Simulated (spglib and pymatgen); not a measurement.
# Ca$_{3}$Cu$_{2}$(BrO$_{2}$)$_{2}$ in I4/mmm

Space group I4/mmm (No. 139); a = b = 3.880 Å, c = 23.918 Å, α = β = γ = 90.00°

```
atom  site  symmetry       x       y       z
----  ----  --------  ------  ------  ------
Ca      4e       4mm  0.0000  0.0000  0.1326
Ca      2a     4/mmm  0.0000  0.0000  0.0000
Cu      4e       4mm  0.0000  0.0000  0.4342
Br      4e       4mm  0.0000  0.0000  0.3079
O       8g      2mm.  0.0000  0.5000  0.0678
```

Task: What layers does a cut along (101) meet, and what is the surface unit cell?

Result: Surface mesh 3.880 Å × 12.270 Å, angle 99.1°, area 47.00 Å². The stacking repeats (up to a lateral shift) every 3.829 Å. Layers (atoms within 0.1 Å grouped), per mesh:

```
layer  height (Å)  atoms  gap to next (Å)
-----  ----------  -----  ---------------
1            0.00     Br             0.48
2            0.48   O Cu             0.51
3            0.99   Cu O             0.48
4            1.47     Br             0.67
5            2.14     Ca             0.25
6            2.39      O             0.26
7            2.65     Ca             0.26
8            2.91      O             0.25
9            3.16     Ca             0.67
```

Structure: Materials Project mp-545706, relaxed with DFT. (spglib and pymatgen; tolerance 0.01 Å.)
